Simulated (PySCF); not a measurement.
A homologous series of growing length: n-germane fluoro/fluoro. Gas-phase values, no solvent. One relaxed conformer stands for each flexible species; it need not be the lowest. Strings in code marks are SMILES.

Computed with PBE0-D3(BJ)/def2-TZVP // PBE-D3(BJ)/def2-SVP (PySCF). 

| n | species | HOMO (eV) |
|---|---|---|
| 2 | `[GeH2]([GeH2][F])[F]` (F–Ge–Ge–F torsion 177°) | -8.57 |
| 3 | `[F][GeH2][GeH2][GeH2][F]` (F–Ge–Ge–Ge torsion 178°, Ge–Ge–Ge–F torsion 178°) | -8.30 |
| 4 | `[F][GeH2][GeH2][GeH2][GeH2][F]` | -7.96 |
| 5 | `[F][GeH2][GeH2][GeH2][GeH2][GeH2][F]` | -7.72 |
| 6 | `[GeH2]([GeH2][GeH2][F])[GeH2][GeH2][GeH2][F]` | -7.54 |
| 7 | `[F][GeH2][GeH2][GeH2][GeH2][GeH2][GeH2][GeH2][F]` | -7.39 |
| 8 | `[F][GeH2][GeH2][GeH2][GeH2][GeH2][GeH2][GeH2][GeH2][F]` | -7.27 |

Q: Fit the HOMO to a + b/n by least squares and give the limit of the infinite chain.

A: a = -6.96 eV and b = -3.50 eV, with a largest residual of 0.17 eV. The limit a is a rough one, since such series level off at large n.
